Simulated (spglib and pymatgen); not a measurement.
Simulated powder pattern, Co Kα, λ = 1.79026 Å (kinematic, ideal powder, no thermal factors, no anomalous dispersion; the 14 strongest lines at most, above 1 %, up to 2θ = 90°):

| 2θ (°) | I/Imax (%) |
|---|---|
| 14.05 | 30 |
| 14.95 | 20 |
| 26.06 | 22 |
| 32.52 | 66 |
| 33.06 | 22 |
| 33.49 | 100 |
| 33.83 | 51 |
| 34.39 | 21 |
| 35.20 | 25 |
| 36.04 | 60 |
| 37.54 | 45 |
| 40.96 | 40 |
| 44.51 | 48 |
| 45.95 | 37 |

### Question
Which structure gives this pattern?
A) K2CeBr5, Pnma (No. 62), a = 13.3855 Å, b = 9.2535 Å, c = 8.4739 Å, α = β = γ = 90.00°
B) Rb3I2Br, Immm (No. 71), a = 5.1098 Å, b = 7.2724 Å, c = 15.3932 Å, α = β = γ = 90.00°
C) RbCaBr3, Pm-3m (No. 221), a = b = c = 5.7367 Å, α = β = γ = 90.00°
D) Rb2CeBr5, Pnma (No. 62), a = 13.7627 Å, b = 9.4539 Å, c = 8.6439 Å, α = β = γ = 90.00°

### Answer
D, Rb2CeBr5, Pnma (No. 62), a = 13.7627 Å, b = 9.4539 Å, c = 8.6439 Å, α = β = γ = 90.00°

Other candidates: Rb3I2Br, DFT-relaxed, Materials Project mp-1219640; RbCaBr3, DFT-relaxed, Materials Project mp-1209227; K2CeBr5, DFT-relaxed, Materials Project mp-1212039.

The structure is the DFT-relaxed one (GGA, GGA+U or r2SCAN) of Materials Project entry mp-1209654. Analysis: spglib and pymatgen, 0.01 Å.
